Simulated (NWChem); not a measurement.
Species: C2H6O2Si; SMILES C=CO[SiH2]O

```xyz
11

C      0.3972    -2.7383     0.0000
C     -0.3041    -1.6052     0.0000
O      0.2717    -0.3827     0.0000
Si    -0.4788     1.1160     0.0000
O      0.7418     2.2240     0.0000
H      1.4893    -2.7253     0.0000
H     -0.1221    -3.6969     0.0000
H     -1.4034    -1.6219     0.0000
H     -1.3226     1.2584     1.2198
H     -1.3226     1.2584    -1.2198
H      1.6364     1.8705     0.0000
```
Atoms are numbered in this order, from 1.

This is a stationary point of PBE0/def2-SVP (NWChem), point group Cs. 

Task: Is it a minimum? If not, what does it relax to?

Result: No. It has an imaginary frequency of 227i cm⁻¹. Following that mode (on a finer grid) lowers the energy by 1.6 kcal/mol and ends, with real frequencies alone, at point group C1:
```xyz
11

C      0.3405    -2.7644    -0.0477
C     -0.2228    -1.5785     0.1797
O     -0.0223    -0.5011    -0.6102
Si    -0.4745     1.0836    -0.3217
O      0.7898     2.0112     0.1995
H      1.0094    -2.9172    -0.8972
H      0.1281    -3.6008     0.6189
H     -0.9017    -1.4225     1.0316
H     -1.5725     1.0277     0.6920
H     -0.8880     1.6670    -1.6146
H      1.1863     1.8062     1.0511
```
